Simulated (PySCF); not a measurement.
Gas-phase reaction: SnF4 + SnH2 + F2 → 2 SnHF3

Energies from PySCF, thermal terms from the rigid-rotor harmonic-oscillator model, ideal gas at 1 bar. † marks an energy on the PBE0/def2-TZVP geometry and frequencies. MP2 and CCSD(T) freeze the core. All species are closed-shell singlets. Sn: scalar-relativistic def2 core potential, no spin-orbit coupling. SnH2, SnHF3: computed as isolated molecules; such fragments, hydroxides, amides, oligomers or adducts are transient or little studied in the gas. MP2 isn't extrapolated to the basis-set limit; its ΔH°(298 K) is -757.0 kJ in def2-SVP and -773.2 kJ in def2-TZVPP. CCSD(T) isn't extrapolated to the basis-set limit; its ΔH°(298 K) is -704.4 kJ in def2-SVP and -735.8 kJ in def2-TZVPP. The harmonic model lacks anharmonicity and excited electronic states, which grow with temperature; levels with a mode under 35 cm⁻¹ are left out.

ΔH° and ΔS° at 298 K: CCSD(T)/def2-TZVPP† -736 kJ, -131 J/K; HF/def2-TZVP† -776 kJ, -131 J/K; MP2/def2-TZVPP† -773 kJ, -131 J/K.

**Question.** With the heat capacities included, give log10 K (1 bar) at 600, 800, 1400, 1800, 2000 K from CCSD(T)/def2-TZVPP†, HF/def2-TZVP†, MP2/def2-TZVPP†.

**Answer.** 
```tsv
T (K)	CCSD(T)/def2-TZVPP†	HF/def2-TZVP†	MP2/def2-TZVPP†
600	57.3	60.8	60.5
800	41.3	44.0	43.8
1400	20.9	22.4	22.3
1800	14.9	16.1	16.0
2000	12.8	13.9	13.8
```
